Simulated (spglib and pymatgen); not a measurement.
## NbNiP: one structure

An unreduced description of a crystal follows.

```
CELL_PARAMETERS angstrom
      5.62106     4.33794     0.22843
      3.31077    -1.68998     7.00682
      5.47667     1.68290    -2.18186
ATOMIC_POSITIONS crystal
  Nb 0.59035 0.39300 0.45099
  Nb 0.75663 0.72672 0.24345
  Nb 0.75663 0.22672 0.78471
  Nb 0.59035 0.89300 0.90973
  Ni 0.35501 0.62834 0.31641
  Ni 0.99197 0.99138 0.17945
  Ni 0.99197 0.49138 0.37803
  Ni 0.35501 0.12834 0.51499
  P  0.04374 0.93961 0.76204
  P  0.04374 0.43961 0.69190
  P  0.30324 0.68011 0.00254
  P  0.30324 0.18011 0.93240
```

### Question
Reduce this cell to its standard setting and name the space group.

### Answer
Orthorhombic, point group mmm, Pearson symbol oP12; the primitive cell holds 12 atoms. Sites, in one of the equivalent choices of origin:

Space group Pnma (No. 62); a = 6.131 Å, b = 3.589 Å, c = 7.073 Å, α = β = γ = 90.00°

```json
[
 {"atom": "Nb", "site": "4c", "symmetry": ".m.", "x": "0.0206", "y": "0.2500", "z": "0.8331"},
 {"atom": "Ni", "site": "4c", "symmetry": ".m.", "x": "0.1507", "y": "0.2500", "z": "0.4315"},
 {"atom": "P", "site": "4c", "symmetry": ".m.", "x": "0.2851", "y": "0.2500", "z": "0.1203"}
]
```

Coordinates from mp-20932 of the Materials Project (computed, not measured). By spglib and pymatgen, symprec 0.01 Å.
